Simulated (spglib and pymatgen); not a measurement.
A powder of SnAu5 is trigonal.

Simulated powder pattern, Cu Kα, λ = 1.54184 Å (kinematic, ideal powder, no thermal factors, no anomalous dispersion; the 18 strongest lines at most, above 1 %, up to 2θ = 90°):

```tsv
2θ (°)	I/Imax (%)
20.99	1.7
23.48	1.4
35.18	24
36.58	28
36.65	1.1
39.82	100
51.66	16
63.13	17
68.02	21
74.38	2.8
75.23	21
77.29	15
77.74	3.2
85.85	3.9
88.30	3.7
```

Problem. Index the lines and give the lattice centring and cell parameters.

Solution. Centring R, a = 5.101 Å, b = 5.101 Å, c = 14.741 Å, α = 90.00°, β = 90.00°, γ = 120.00°. Lines: 20.99° (1 0 -1 1), 23.48° (0 1 -1 2), 35.18° (1 1 -2 0), 36.58° (0006), 36.65° (0 1 -1 5), 39.82° (1 1 -2 3), 51.66° (1 1 -2 6), 63.13° (3 0 -3 0), 68.02° (1 1 -2 9), 74.38° (2 2 -4 0), 75.23° (3 0 -3 6)+(0 3 -3 6), 77.29° (2 2 -4 3), 77.74° (0 0 0 12), 85.85° (2 2 -4 6), 88.30° (1 1 -2 12). The structure behind the pattern has space group R32, hexagonal axes (No. 155); the lines alone need not fix it.

Structure: Materials Project mp-30418, relaxed with DFT. Analysis: spglib and pymatgen, 0.01 Å.
